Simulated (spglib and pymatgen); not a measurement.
This cell was written in a non-standard basis with a shifted origin.

```yaml
crystal:
  lattice:
    - [4.52319, 5.11580, 9.11137]
    - [4.52319, -5.11580, 0.00000]
    - [0.00000, 0.00000, -9.11137]
  atoms:
    - { symbol: Al, position: [0.12624, 0.39610, 0.64119] }
    - { symbol: Al, position: [0.90920, 0.61314, 0.97503] }
    - { symbol: Al, position: [0.33965, 0.63357, 0.05440] }
    - { symbol: Al, position: [0.37252, 0.14982, 0.38747] }
    - { symbol: Al, position: [0.26774, 0.55328, 0.48249] }
    - { symbol: Al, position: [0.58956, 0.93278, 0.15539] }
    - { symbol: Al, position: [0.37252, 0.14982, 0.78707] }
    - { symbol: Al, position: [0.96906, 0.25460, 0.18381] }
    - { symbol: Al, position: [0.52142, 0.54500, 0.98617] }
    - { symbol: Al, position: [0.90920, 0.61314, 0.27287] }
    - { symbol: Al, position: [0.58956, 0.93278, 0.45323] }
    - { symbol: Al, position: [0.88877, 0.18269, 0.60352] }
    - { symbol: Al, position: [0.60999, 0.36323, 0.82474] }
    - { symbol: Al, position: [0.97734, 0.00092, 0.94209] }
    - { symbol: Al, position: [0.23102, 0.99264, 0.94577] }
    - { symbol: Al, position: [0.12624, 0.39610, 0.04079] }
    - { symbol: Al, position: [0.97734, 0.00092, 0.44209] }
    - { symbol: Al, position: [0.15911, 0.91235, 0.37386] }
    - { symbol: Al, position: [0.52142, 0.54500, 0.48617] }
    - { symbol: Al, position: [0.52970, 0.29132, 0.24445] }
    - { symbol: Ru, position: [0.74938, 0.27296, 0.21413] }
    - { symbol: Ru, position: [0.24938, 0.77296, 0.71413] }
    - { symbol: Ru, position: [0.74938, 0.27296, 0.71413] }
    - { symbol: Ru, position: [0.24938, 0.77296, 0.21413] }
    - { symbol: Sm, position: [0.62442, 0.89792, 0.83917] }
    - { symbol: Sm, position: [0.87434, 0.64800, 0.58909] }
```

Problem. Find the space group, the conventional cell and the occupied Wyckoff positions.

Solution. Orthorhombic, point group mmm, Pearson symbol oS52; the primitive cell holds 26 atoms. Sites, in one of the equivalent choices of origin:

Space group Cmcm (No. 63); a = 9.046 Å, b = 10.232 Å, c = 9.111 Å, α = 90.00°, β = 90.00°, γ = 90.00°

```json
[
 {"atom": "Sm", "site": "4c", "symmetry": "m2m", "x": "0.0000", "y": "0.1250", "z": "0.7500"},
 {"atom": "Al", "site": "8f", "symmetry": "m..", "x": "0.0000", "y": "0.6231", "z": "0.0502"},
 {"atom": "Al", "site": "8e", "symmetry": "2..", "x": "0.2280", "y": "0.0000", "z": "0.0000"},
 {"atom": "Al", "site": "8f", "symmetry": "m..", "x": "0.0000", "y": "0.1598", "z": "0.1011"},
 {"atom": "Al", "site": "8g", "symmetry": "..m", "x": "0.2746", "y": "0.1352", "z": "0.2500"},
 {"atom": "Al", "site": "8g", "symmetry": "..m", "x": "0.1493", "y": "0.3690", "z": "0.2500"},
 {"atom": "Ru", "site": "8d", "symmetry": "-1", "x": "0.2500", "y": "0.2500", "z": "0.0000"}
]
```

Structure: Materials Project mp-1208900, relaxed with DFT. By spglib and pymatgen, symprec 0.01 Å.
